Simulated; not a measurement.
The pair A = PH3 (SMILES P) (first 4 atoms), B = C3H6 (SMILES C=CC); geometry from B3LYP-D3(BJ)/def2-TZVP.
(charge 0, multiplicity 1):
```xyz
13

P      0.070     0.083     0.122
H     -0.715    -0.967     0.660
H     -0.178    -0.298    -1.225
H      1.278    -0.653     0.204
C      0.969    -0.882     3.549
C      0.393     0.313     3.590
C     -1.075     0.557     3.739
H      0.388    -1.794     3.624
H      2.040    -0.992     3.438
H      1.016     1.199     3.506
H     -1.460     1.127     2.889
H     -1.630    -0.380     3.806
H     -1.285     1.146     4.636
```

Cores are frozen in the correlated methods. MP2 and its Hartree–Fock in aug-cc-pV(T+d)Z are density fitted.

Codes used: the program with Gaussian orbitals. Each number belongs to the level named beside it.

The counterpoise-corrected interaction energy is E(AB) − E(A in the pair's basis) − E(B in the pair's basis). Total energies (hartree):

| level | AB | A in the pair's basis | B in the pair's basis |
|---|---|---|---|
| HF/aug-cc-pV(D+d)Z | -459.5629165 | -342.4777364 | -117.0869696 |
| MP2/aug-cc-pV(D+d)Z | -460.1433355 | -342.6204643 | -117.5200674 |
| HF/aug-cc-pV(T+d)Z | -459.6062372 | -342.4905317 | -117.1175433 |
| MP2/aug-cc-pV(T+d)Z | -460.3014883 | -342.6641459 | -117.6340187 |
| CCSD(T)/aug-cc-pV(D+d)Z | -460.2352808 | -342.6552142 | -117.5778655 |

### Question
Work out the counterpoise-corrected interaction energy at the basis-set limit: extrapolate the MP2 correlation part as X⁻³, take Hartree–Fock from the larger set, and add the CCSD(T) − MP2 difference of aug-cc-pV(D+d)Z.

### Answer

1. Differences (1 hartree = 627.509 kcal/mol): HF/aug-cc-pV(D+d)Z 1.123; MP2/aug-cc-pV(D+d)Z -1.759; HF/aug-cc-pV(T+d)Z 1.153; MP2/aug-cc-pV(T+d)Z -2.086; CCSD(T)/aug-cc-pV(D+d)Z -1.381.
2. Correlation parts, MP2 less HF: -2.882 in aug-cc-pV(D+d)Z (X = 2), -3.239 in aug-cc-pV(T+d)Z (X = 3).
3. Limit (3³·(-3.239) − 2³·(-2.882))/(3³ − 2³) = -3.389; with HF/aug-cc-pV(T+d)Z it gives -2.236.
4. CCSD(T) less MP2 in aug-cc-pV(D+d)Z: 0.378.
Result: -1.86 kcal/mol, against -1.76 at MP2/aug-cc-pV(D+d)Z. It is an estimate of this method's limit, not of the exact value.
